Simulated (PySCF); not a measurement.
Gas-phase reaction: Ga(CH3)3.NH3 + C3H4 (allene) + 2 H → Ga(CH3)3 + (CH3)3N

Energies from PySCF, thermal terms from the rigid-rotor harmonic-oscillator model, ideal gas at 1 bar. † marks an energy on the PBE0/def2-TZVP geometry and frequencies; other levels use their own. Open shells (unrestricted): H (multiplicity 2); the rest are closed-shell singlets. B3LYP is the form with VWN-RPA correlation. Ga: all electrons, no relativistic terms. Adducts (Ga(CH3)3.NH3) have no counterpoise correction, and HF, PBE, BLYP, B3LYP and PBE0 lack dispersion.

PBE/def2-TZVP† gives ΔH°(298 K) = -524 kJ.

Question: What do PBE0/def2-TZVP, PBE0/def2-SVP†, B3LYP/def2-TZVP† give?

Answer: PBE0/def2-TZVP: -544 kJ; PBE0/def2-SVP†: -556 kJ; B3LYP/def2-TZVP†: -533 kJ. For scale, ΔH°(298 K) is -524 kJ at this level, -540 kJ at ωB97M-V/def2-TZVP†, and runs from -606 to -439 kJ over the 17 levels computed.
